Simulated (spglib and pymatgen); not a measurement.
Gd2NiB10: orthorhombic, a = 5.5630 Å, b = 11.0979 Å, c = 4.1532 Å, α = 90.00°, β = 90.00°, γ = 90.00°.

Q: Compute d for (031) and (312) and their interplanar angle.

A: d(031) = 2.762 Å, d(312) = 1.373 Å, angle between normals 57.9°; both lie in the zone [5 3 -9].

Q: Give the spacings of the planes (2 1 -2) and (0 3 -1) and the angle between them.

A: d(2 1 -2) = 1.646 Å, d(0 3 -1) = 2.762 Å, angle between normals 50.4°; both lie in the zone [526].

Q: Give the spacings of the planes (122) and (0 -2 3) and the angle between them.

A: d(122) = 1.836 Å, d(0 -2 3) = 1.343 Å, angle between normals 38.9°; both lie in the zone [10 -3 -2].

The structure is the DFT-relaxed one (GGA, GGA+U or r2SCAN) of Materials Project entry mp-1212642. (spglib and pymatgen; tolerance 0.01 Å.)
